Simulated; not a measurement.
# ZrSnO3 in Imma, a phase reached by a soft mode: following an unstable mode

Which phase does ZrSnO3 in Imma, a phase reached by a soft mode fall into along its unstable mode, and how much energy does it gain?

Method: DFT PBEsol, scalar-relativistic, plane waves, PAW; PAW set soft_1.

This is a report of a sequence of runs, with most program output left out.

The structure was built from a prototype and need not be the compound's stable phase.

### Step 1. The structure

It takes space group Imma (No. 74, orthorhombic). The conventional cell has a = 5.749 Å, b = 8.039 Å, c = 5.970 Å, α = 90.00°, β = 90.00°, γ = 90.00°. Nearest to Sn lie 4 O at 2.42 Å. Zr has 6 O at 2.06 to 2.13 Å nearest. O has 2 Zr at 2.06 Å nearest. O has 2 Zr at 2.13 Å and 2 Sn at 2.42 Å nearest. Farther neighbours and most contacts between anions are not listed.

### Step 2. Zone-centre response

This phase was reached earlier by freezing in an unstable mode of a structure of higher symmetry and relaxing. Its zone-centre modes can show that it is still unstable.

File input.yaml:

```yaml
crystal:
  lattice:
    - [-2.8743511613, 4.019275235, 2.9850300002]
    - [2.8743511613, -4.019275235, 2.9850300002]
    - [2.8743511613, 4.019275235, -2.9850300002]
  atoms:
    - { symbol: Sn, position: [0.702480107, 0.952480107, 0.75] }
    - { symbol: Sn, position: [0.297519893, 0.047519893, 0.25] }
    - { symbol: Zr, position: [0.0, 0.5, 0.5] }
    - { symbol: Zr, position: [0.5, 0.5, 0.0] }
    - { symbol: O, position: [0.8248841839, 0.5748841839, 0.25] }
    - { symbol: O, position: [0.1751158161, 0.4251158161, 0.75] }
    - { symbol: O, position: [0.3091393327, 0.5, 0.3091393327] }
    - { symbol: O, position: [0.6908606673, 0.5, 0.6908606673] }
    - { symbol: O, position: [0.6908606673, 0.0, 0.1908606673] }
    - { symbol: O, position: [0.3091393327, 0.0, 0.8091393327] }
kpoints:
  mp_grid: { grid: [8, 8, 8] }
hamiltonian:
  xc: pbesol
  pseudopotentials: { kind: paw, paw: { folder: soft_1 }, xc_functional: pbe }
scf:
  occupations: { method: fixed }
output:
  eigenvalues: true
phonons:
  method: dfpt
  dielectric: true
  rigid_motions: translations
```

Started as:

```bash
$ dft run input.yaml --threads 8 --pin off --max-ram 16384MiB --backend cpu --events-out ev --progress --plain --runs-dir out
```

It took 5.2 min on 8 threads of Intel Xeon 6975P-C (Granite Rapids), shared host; peak memory 7.5 GiB.

This step gave:

| Item | Value |
| --- | --- |
| gap on the k-mesh | 1.302 eV |
| volume per atom | 13.79 Å³ |
| sum-rule residual before enforcement | 7.48e-5 eV/Å² |
| miss of the charge sum rule | 0.01308 e |
| estimated error of the dielectric tensor | 0.03204 |
| estimated error of the Born charges | 0.02909 e |
| point group | mmm |
| highest optical mode at the zone centre (no LO-TO term) | 762.2 cm⁻¹ |
| lowest optical zone-centre mode | -121.2 cm⁻¹ |
| mean high-frequency dielectric constant | 7.049 |
| largest Born charge (third of the trace) | 6.051 e |
| top of the zone-centre spectrum with the field | 762.2 cm⁻¹ |

Without the LO-TO term. Patterns of degenerate modes are one choice out of their space. Modes at Γ, with each element's share of the kinetic energy (negative means imaginary):

```
mode  frequency (cm⁻¹)  symmetry  Sn %  Zr %  O %
   1            -121.2       B3u    33     1   66
   2               0.0  acoustic    46    35   19
   3               0.0  acoustic    46    35   19
   4               0.0  acoustic    46    35   19
   5              22.8       B1u    37    10   52
   6              71.9       B2g    91     0    9
   7              79.8       B3g    96     0    4
   8              91.2        Ag    95     0    5
   9              96.4       B2u    45    30   25
  10             144.8       B3u     0     0  100
  11             161.4       B1g     0     0  100
  12             162.0       B3u    21    61   19
  13             166.1       B2g     5     0   95
  14             167.2       B2u     0    41   59
  15             173.6       B1u    15    63   23
  16             229.8        Au     0    15   85
  17             245.7        Au     0    85   15
  18             249.4       B3g     4     0   96
  19             261.1        Ag     3     0   97
  20             283.1       B2u     8    92    0
  21             289.2       B1u     2    16   83
  22             299.0       B2g     4     0   96
  23             321.4       B1u     0    74   26
  24             341.8        Ag     1     0   99
  25             439.2       B3u     0     3   97
  26             442.7       B2u     0     3   97
  27             491.8       B1u     0     2   98
  28             518.8       B1g     0     0  100
  29             536.9       B3g     0     0  100
  30             762.2       B3g     0     0  100
```

Displacements in mode 1 (-121.2 cm⁻¹), the largest set to 1:
```
Sn1 -0.36  0.00  0.00
Sn2 -0.36  0.00  0.00
Zr3  0.07  0.00  0.00
Zr4  0.07  0.00  0.00
O5   1.00  0.00  0.00
O6   1.00  0.00  0.00
O7   0.64  0.00  0.25
O8   0.64  0.00  0.25
O9   0.64  0.00 -0.25
O10  0.64  0.00 -0.25
```

Displacements in mode 15 (173.6 cm⁻¹), the largest set to 1:
```
Sn1  0.00  0.00 -0.35
Sn2  0.00  0.00 -0.35
Zr3  0.00  0.29  0.77
Zr4  0.00 -0.29  0.77
O5   0.00  0.00 -1.00
O6   0.00  0.00 -1.00
O7  -0.19  0.00 -0.39
O8  -0.19  0.00 -0.39
O9   0.19  0.00 -0.39
O10  0.19  0.00 -0.39
```

Before it was imposed, the acoustic sum rule was missed by 7.5e-5 eV/Å² and the charge sum rule by 0.013 e. Small misses are needed for a sound result but don't prove that mesh and cutoff are converged. The lowest optical mode is imaginary, 121.2i cm⁻¹, so the energy falls along it.

### Step 3. The mode frozen in, largest atomic shift 0 Å

The mode followed lies at Γ with frequency 121.3i cm⁻¹, the softest among the wavevectors solved. At small amplitude the distorted cell has space group no. 46 by a symmetry search on the positions. The undistorted cell that holds it gives the zero of energy on the same k mesh.

Edit input.yaml of step 2 so:

```diff
@@ -15,3 +15,3 @@
     - { symbol: O, position: [0.6908606673, 0.0, 0.1908606673] }
-    - { symbol: O, position: [0.3091393327, 0.0, 0.8091393327] }
+    - { symbol: O, position: [0.3091393327, 1.0, 0.8091393327] }
 kpoints:
@@ -22,8 +22,6 @@
 scf:
-  occupations: { method: fixed }
+  occupations: { method: gaussian, width: 0.02 }
 output:
+  forces: true
+  stress: true
   eigenvalues: true
-phonons:
-  method: dfpt
-  dielectric: true
-  rigid_motions: translations
```

Wall time 2.7 s (8 threads); peak memory 0.98 GiB.

This step gave:

```
pressure                         : -0.001785 GPa
energy from the undistorted cell : 0 meV/atom
```

At this level the gap is 1.30 eV on the k-mesh of the self-consistent run, which can miss the band edges.

### Step 4. The mode frozen in, largest atomic shift 0.32 Å

The atoms are moved along the unstable eigenvector, the largest shift by 0.32 Å, with the cell fixed.

input.yaml, the sections that differ from step 3:

```yaml
crystal:
  lattice:
    - [-2.8743511613, 4.019275235, 2.9850300002]
    - [2.8743511613, -4.019275235, 2.9850300002]
    - [2.8743511613, 4.019275235, -2.9850300002]
  atoms:
    - { symbol: Sn, position: [0.702480107, 0.9726420883, 0.7701619813] }
    - { symbol: Sn, position: [0.297519893, 0.0676818743, 0.2701619813] }
    - { symbol: Zr, position: [0.0, 0.4961138837, 0.4961138837] }
    - { symbol: Zr, position: [0.5, 0.4961138837, -0.0038861163] }
    - { symbol: O, position: [0.8248841839, 0.5192194474, 0.1943352635] }
    - { symbol: O, position: [0.1751158161, 0.3694510796, 0.6943352635] }
    - { symbol: O, position: [0.2959186502, 0.4508911563, 0.2732511715] }
    - { symbol: O, position: [0.6776399848, 0.4508911563, 0.6549725061] }
    - { symbol: O, position: [0.7040813498, -0.0226674786, 0.1549725061] }
    - { symbol: O, position: [0.3223600152, 0.9773325214, 0.7732511715] }
# kpoints, hamiltonian, scf, output: as in step 3
```

Wall time 4.2 s (8 threads); peak memory 0.96 GiB; 30 s of CPU time.

Numbers from this step:

```yaml
pressure: 0.4636 GPa
gap_on_the_k_mesh: 1.629 eV
energy_from_the_undistorted_cell: -16.04 meV/atom
```

The energy, extrapolated to zero smearing, is -16.04 meV/atom against the undistorted cell.

The run ends at a pressure of 0.46 GPa, with forces up to 0.66 eV/Å.

### Step 5. Energy along the mode, all amplitudes (two of the runs are shown above)

An imaginary frequency means negative curvature, so the energy should fall and then rise again as anharmonic terms take over.

Numbers from this step:

```yaml
depth_at_the_lowest_point_sampled: 16.04 meV/atom
largest_atomic_shift_at_that_point: 0.32 Å
```

The energy from the parent by largest atomic shift:

```csv
largest atomic shift (Å),energy from the parent (meV/atom)
0.000,0
0.040,-0.406
0.080,-1.59
0.140,-4.62
0.220,-10.0
0.320,-16.0
0.450,-13.3
0.600,27.8
```

Displacement at unit largest shift by atom:

| atom | x (Å) | y (Å) | z (Å) | size |
| --- | --- | --- | --- | --- |
| Sn1 | 0.36 | 0.00 | 0.00 | 0.36 |
| Sn2 | 0.36 | 0.00 | 0.00 | 0.36 |
| Zr3 | -0.07 | 0.00 | 0.00 | 0.07 |
| Zr4 | -0.07 | 0.00 | 0.00 | 0.07 |
| O5 | -1.00 | 0.00 | 0.00 | 1.00 |
| O6 | -1.00 | 0.00 | 0.00 | 1.00 |
| O7 | -0.65 | 0.00 | -0.25 | 0.69 |
| O8 | -0.65 | 0.00 | -0.25 | 0.69 |
| O9 | -0.65 | 0.00 | 0.25 | 0.69 |
| O10 | -0.65 | 0.00 | 0.25 | 0.69 |

The lowest of the steps tried is at 0.32 Å, 16.0 meV/atom below the parent; the bottom of the well need not coincide with a step.

### Step 6. Relaxing from the distorted cell

Starting from the lowest point found, all atoms and the cell are let go, so that strain and other modes of the same symmetry can join in.

Edit input.yaml of step 4 so:

```diff
@@ -22,3 +22,3 @@
 scf:
-  occupations: { method: gaussian, width: 0.02 }
+  occupations: { method: fixed }
 output:
@@ -27 +27,6 @@
   eigenvalues: true
+relax:
+  adjacent_minimum: "off"
+  f_tol: 0.002
+  max_steps: 120
+  cell: { stress_tol: 0.03 }
```

Wall time 59 s (8 threads); peak memory 1.1 GiB; 7.5 min of CPU time.

The steps of the relaxation:

```
step  energy less that of the first step (eV)  largest force component (eV/Å)  pressure (GPa)  volume (Å³)
   1                                   0.0000                          0.5508            0.46       137.94
   2                                  -0.1666                          0.3748           -0.41       139.68
   3                                  -0.2708                          0.6456            0.18       140.37
   4                                  -0.3097                          0.4311           -1.13       141.76
   5                                  -0.3407                          0.1537            1.78       140.01
   6                                  -0.3501                          0.0369           -0.26       141.72
   7                                  -0.3515                          0.0331           -0.03       141.38
   8                                  -0.3516                          0.0038           -0.02       141.48
   9                                  -0.3516                          0.0010            0.00       141.49
 10*                                  -0.3610                          0.0007            0.12       141.49
  11                                  -0.3608                          0.0029            0.03       141.68
  12                                  -0.3607                          0.0041            0.00       141.71
  13                                  -0.3607                          0.0007            0.00       141.73
 14*                                  -0.3612                          0.0007            0.00       141.73
```

Relaxation steps marked * repeat the geometry before them on a plane-wave basis chosen anew for their cell, so energy and pressure can jump there.

Forces are held to the 4 operations that the run works with; a distortion that breaks them can't arise in this run.

```csv
"conventional cell, symmetrised",before,after,change
a (Å),8.039,8.057,+0.2 %
b (Å),5.970,5.949,-0.3 %
c (Å),5.749,5.913,+2.9 %
volume (Å³/atom),13.79,14.17,+2.7 %
```

The atoms that moved most (Å, as changes of fractional coordinates times the final cell):

```csv
atom,dx,dy,dz,length
Sn2,0.234,0.000,-0.126,0.265
Sn1,0.234,0.000,0.126,0.265
O5,-0.103,0.000,-0.163,0.193
O6,-0.103,0.000,0.163,0.193
O9,-0.072,0.168,0.028,0.185
O8,-0.072,0.168,-0.028,0.185
O10,-0.072,-0.168,0.028,0.185
O7,-0.072,-0.168,-0.028,0.185
```

The relaxed structure:

```cif
data_structure
_symmetry_space_group_name_H-M 'P 1'
_symmetry_Int_Tables_number 1
_cell_length_a 5.8155
_cell_length_b 5.8155
_cell_length_c 5.8155
_cell_angle_alpha 118.886
_cell_angle_beta 92.305
_cell_angle_gamma 118.470
_cell_volume 141.73
loop_
_atom_site_label
_atom_site_type_symbol
_atom_site_fract_x
_atom_site_fract_y
_atom_site_fract_z
_atom_site_occupancy
Sn1 Sn 0.72359 0.03328 0.80970 1
Sn2 Sn 0.27641 0.08611 0.30970 1
Zr3 Zr 0.00000 0.49843 0.49843 1
Zr4 Zr 0.50000 0.49843 0.99843 1
O5 O 0.79750 0.47438 0.17688 1
O6 O 0.20250 0.37938 0.67688 1
O7 O 0.27042 0.43398 0.24026 1
O8 O 0.69372 0.43398 0.66357 1
O9 O 0.72958 0.96984 0.16357 1
O10 O 0.30628 0.96984 0.74026 1
```

Numbers from this step:

* pressure: -3.45e-4 GPa
* gap on the k-mesh: 2.372 eV
* volume per atom: 14.17 Å³

The distorted start has space group Ima2; the relaxation ends in Ima2.

### Step 7. The new phase in its own primitive cell

The relaxed structure is symmetrised, reduced to its primitive cell and relaxed tightly, as its phonons need.

File input.yaml:

```yaml
crystal:
  lattice:
    - [-4.0286273752, 2.9747140484, 2.9565524677]
    - [4.0286273752, -2.9747140484, 2.9565524677]
    - [4.0286273752, 2.9747140484, -2.9565524677]
  atoms:
    - { symbol: Sn, position: [0.0332845768, 0.809697997, 0.7235865798] }
    - { symbol: Sn, position: [0.0861114171, 0.309697997, 0.2764134202] }
    - { symbol: Zr, position: [0.4984302633, 0.4984302633, 0.0] }
    - { symbol: Zr, position: [0.4984302633, 0.9984302633, 0.5] }
    - { symbol: O, position: [0.4743786109, 0.1768789993, 0.7974996116] }
    - { symbol: O, position: [0.3793793876, 0.6768789993, 0.2025003884] }
    - { symbol: O, position: [0.4339826667, 0.2402618966, 0.2704170166] }
    - { symbol: O, position: [0.4339826667, 0.6635656501, 0.6937207701] }
    - { symbol: O, position: [0.96984488, 0.1635656501, 0.7295829834] }
    - { symbol: O, position: [0.96984488, 0.7402618966, 0.3062792299] }
kpoints:
  mp_grid: { grid: [8, 8, 8] }
hamiltonian:
  xc: pbesol
  pseudopotentials: { kind: paw, paw: { folder: soft_1 }, xc_functional: pbe }
scf:
  occupations: { method: fixed }
output:
  forces: true
  stress: true
  eigenvalues: true
relax:
  adjacent_minimum: "off"
  f_tol: 0.001
  max_steps: 60
  cell: { stress_tol: 0.01 }
```

Wall time 10 s (8 threads); peak memory 1 GiB; 74 s of CPU time.

Little changed from the start: no atom moved by 0.005 Å and no cell edge by 0.1 %.

This step gave:

```
pressure           : -3.47e-4 GPa
direct gap on mesh : 2.372 eV
```

The largest force component left is 0.70 meV/Å and the pressure is 0.000 GPa, within the tolerances set. The cell now holds 14.17 Å³/atom.

(Part 1 of 2 ends here.)

[Logs are printed without paths, hosts, clocks, repeated set-up lines and the standing remarks that a program may print on its own settings, such as how far it seeks lower states.]

[Hosts, paths, dates, database ids (printed as entryN), source tags and the programs' standing remarks are cut or masked in the printed files.]
